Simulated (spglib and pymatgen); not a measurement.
In3GaTe4 in I-42m

Space group I-42m (No. 121); a = 8.614 Å, b = 8.614 Å, c = 7.020 Å, α = 90.00°, β = 90.00°, γ = 90.00°

```tsv
atom	site	symmetry	x	y	z
In	4c	222.	0.0000	0.5000	0.0000
In	2b	-42m	0.0000	0.0000	0.5000
Ga	2a	-42m	0.0000	0.0000	0.0000
Te	8i	..m	0.1758	0.1758	0.2329
```

Q: Describe the stacking of atomic layers parallel to (101) and the surface mesh of an ideal cut.

A: Surface mesh 7.030 Å × 7.030 Å, angle 104.4°, area 47.86 Å². The stacking repeats (up to a lateral shift) every 5.442 Å. Layers (atoms within 0.1 Å grouped), per mesh:

| layer | height (Å) | atoms | gap to next (Å) |
|---|---|---|---|
| 1 | 0.00 | Te | 0.31 |
| 2 | 0.31 | Ga In | 0.31 |
| 3 | 0.62 | Te | 1.91 |
| 4 | 2.53 | Te | 0.50 |
| 5 | 3.03 | In2 | 0.50 |
| 6 | 3.53 | Te | 1.91 |

Structure: Materials Project mp-1223857, relaxed with DFT. Worked out with spglib and pymatgen to 0.01 Å.
